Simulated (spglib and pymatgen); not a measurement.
# MnGePd: one structure

```
MnGePd
1.0
    6.67710     0.00000     0.00000
   -3.33855     5.78254     0.00000
    0.00000     0.00000     3.56661
Mn Ge Pd
3 3 3
Direct
  0.00000   0.59670   0.50000
  0.59670   0.00000   0.50000
  0.40330   0.40330   0.50000
  0.00000   0.00000   0.50000
  0.66667   0.33333   0.00000
  0.33333   0.66667   0.00000
  0.00000   0.26493   0.00000
  0.26493   0.00000   0.00000
  0.73507   0.73507   0.00000
```

Question: Compute the reciprocal basis b1, b2, b3 (a_i·b_j = 2π δ_ij).

Answer: rows in 1/Å:
```
0.9410  0.5433  0.0000
0.0000  1.0866  0.0000
0.0000  0.0000  1.7617
```

Zone volume 1.801 Å⁻³.

Question: Reduce the Γ-centred 8×8×12 Monkhorst–Pack mesh by symmetry and time reversal: how many points are left?

Answer: 70 of 768.

The structure is the DFT-relaxed one (GGA, GGA+U or r2SCAN) of Materials Project entry mp-610972. (spglib and pymatgen; tolerance 0.01 Å.)
